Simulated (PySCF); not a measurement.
Gas-phase reaction: 2 SiH2 + 4 OH = 2 H3SiOH + O2

Energies from PySCF (xtb for GFN2), thermal terms from the rigid-rotor harmonic-oscillator model, ideal gas at 1 bar. † marks an energy on the PBE0/def2-TZVP geometry and frequencies; other levels use their own. CCSD(T) freezes the core. Open shells (unrestricted): OH (multiplicity 2, electronic degeneracy 4), O2 (multiplicity 3); the rest are closed-shell singlets. GFN2 has no spin-polarisation term. Spin-orbit splitting is ignored; it lowers the true energy and changes the entropy of OH. B3LYP is the form with VWN-RPA correlation. H3SiOH: computed as isolated molecules; such fragments, hydroxides, amides, oligomers or adducts are transient or little studied in the gas. CCSD(T) isn't extrapolated to the basis-set limit; its ΔH°(298 K) is -1177.3 kJ in def2-SVP and -1221.6 kJ in def2-TZVPP. The harmonic model lacks anharmonicity and excited electronic states, which grow with temperature; levels with a mode under 35 cm⁻¹ are left out. Internal rotation in H3SiOH is treated as a harmonic vibration of one conformer, which makes the entropy rough.

```json
[
 {"level": "B3LYP/def2-TZVP†", "ΔE electronic, kJ": "-1268", "ΔH°(298 K), kJ": "-1228", "ΔS°(298 K), J/K": "-431", "ΔG°(1600 K), kJ": "-534"},
 {"level": "BLYP/def2-TZVP†", "ΔE electronic, kJ": "-1277", "ΔH°(298 K), kJ": "-1236", "ΔS°(298 K), J/K": "-431", "ΔG°(1600 K), kJ": "-542"},
 {"level": "CCSD(T)/def2-TZVPP†", "ΔE electronic, kJ": "-1262", "ΔH°(298 K), kJ": "-1222", "ΔS°(298 K), J/K": "-431", "ΔG°(1600 K), kJ": "-528"},
 {"level": "GFN2-xTB", "ΔE electronic, kJ": "-1619", "ΔH°(298 K), kJ": "-1584", "ΔS°(298 K), J/K": "-429", "ΔG°(1600 K), kJ": "-900"},
 {"level": "HF/def2-TZVP†", "ΔE electronic, kJ": "-950", "ΔH°(298 K), kJ": "-909", "ΔS°(298 K), J/K": "-431", "ΔG°(1600 K), kJ": "-215"},
 {"level": "PBE/def2-SVP", "ΔE electronic, kJ": "-1380", "ΔH°(298 K), kJ": "-1340", "ΔS°(298 K), J/K": "-433", "ΔG°(1600 K), kJ": "-645"},
 {"level": "PBE0/def2-TZVP", "ΔE electronic, kJ": "-1302", "ΔH°(298 K), kJ": "-1261", "ΔS°(298 K), J/K": "-431", "ΔG°(1600 K), kJ": "-567"}
]
```
ΔH° is lowest at GFN2-xTB and highest at HF/def2-TZVP†. No reference value is set beside these.
